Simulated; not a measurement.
DFT, PBE, plane waves, the program's default PAW files: Al(111) slab of 8 layers, 1x1, N adatom, atoms displaced (Al8N), unrelaxed, 9 atoms. Basis and mesh were picked for this test and aren't claimed converged.

```yaml
cell: 2.86, 2.86, 37.97 Å; 90, 90, 60°
distance_to_the_nearest_atom: 2.06 to 2.86 Å
task: single point
k mesh: 10×10×1
hamiltonian.xc: pbe
kind_of_files: paw
scf.occupations.method: gaussian
scf.occupations.width: 0.1 eV
output.forces: true
binding of workers (--pin): off
k-point pools (--kpoint-pools): 1
memory maximum (--max-ram): 8GiB
accuracy: medium (default)
basis.precision: auto (default)
basis.xc_grid: 2 (default)
scf.eigensolver.kind: auto (default)
scf.convergence.dr2_threshold: 1e-07 (default)
scf.lower_state_search: light (default)
k-points after symmetry: 52
bands_at_the_start: 24
electrons: 29
plane waves at Γ: 5275
cutoff (eV): 420
FFT grid: 20×20×256
symmetry_operations: 1
```

Settings of this run: scf.mixing.algorithm = auto, scf.mixing.preconditioner = none, scf.algorithm = auto; 4 threads.

```tsv
iteration	dr2 (eV)	Hψ
1	1.28e2	9039
2	2.68e4	35433
3	8.12e2	20217
4	9.19e2	7172
5	5.99e1	6745
6	1.35e1	3726
7	8.25e-1	2019
8	5.60e-1	1346
9	4.27e0	1225
10	1.25e-1	1383
11	4.49e-2	1311
12	1.79e0	2477
13	9.62e-2	2502
14	3.73e-3	1367
15	4.15e-4	1548
16	1.77e-3	1906
17	5.84e-4	1326
18	3.81e-4	1142
19	9.81e-5	1111
20	6.52e-6	1239
21	2.48e-5	1417
22	4.39e-5	1219
23	1.02e-5	1113
24	4.99e-7	1123
25	8.03e-7	1921
26	2.17e-6	1189
27	3.89e-7	1145
28	4.65e-7	1135
29	9.28e-8	14351
```

It converged after 29 SCF iterations (all cycles of the run, searches included).

The cycle is slow. Which setting should be changed?

This is not unique; one that fits is scf.mixing.preconditioner = auto (default) (8 SCF iterations (all cycles of the run, searches included)) or scf.mixing.preconditioner = ldos (8 SCF iterations (all cycles of the run, searches included)), all else kept. The other changes of this size gave: scf.mixing.algorithm = broyden (23); scf.mixing.preconditioner = local_kerker (24); scf.mixing.preconditioner = kerker_dos (32); scf.mixing.preconditioner = kerker (44). The first change moves the result by: energy under 0.001 meV/atom, forces (largest component) 0.062 meV/Å. Counts are of single runs.

Keys are those of the program.
